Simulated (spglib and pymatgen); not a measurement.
An unreduced description of a crystal follows.

```
Zr(CoGe)6
1.0
   -4.10485     8.11911     1.17075
   -4.83629    -1.02031     0.89455
    2.73033     2.43821     3.43967
Co Ge Zr
6 6 1
Cartesian
 -3.27924   8.41820   3.99153
 -5.01088   2.63193   2.13239
 -3.64572   3.85103   3.85223
 -4.64440   7.19909   2.27169
 -7.06255   6.68894   2.71897
 -1.22757   4.36119   3.40495
  0.42959   2.61835   3.32494
 -2.88396   6.10147   3.48612
 -4.61485   0.31265   1.62818
 -2.77246   3.74459   1.40069
 -5.51766   7.30554   4.72323
 -5.40614   4.94864   2.63775
 -2.09264   1.46551   2.47658
```

Task: Reduce this cell to its standard setting and name the space group.

Result: Hexagonal, point group 6/mmm, Pearson symbol hP13; the primitive cell holds 13 atoms. Sites, in one of the equivalent choices of origin:

Space group P6/mmm (No. 191); a = b = 5.023 Å, c = 7.675 Å, α = β = 90.00°, γ = 120.00°

```tsv
atom	site	symmetry	x	y	z
Zr	1a	6/mmm	0.0000	0.0000	0.0000
Co	6i	2mm	0.5000	0.5000	0.2502
Ge	2d	-6m2	0.3333	0.6667	0.5000
Ge	2e	6mm	0.0000	0.0000	0.3401
Ge	2c	-6m2	0.3333	0.6667	0.0000
```

Coordinates from mp-10359 of the Materials Project (computed, not measured). Analysis: spglib and pymatgen, 0.01 Å.
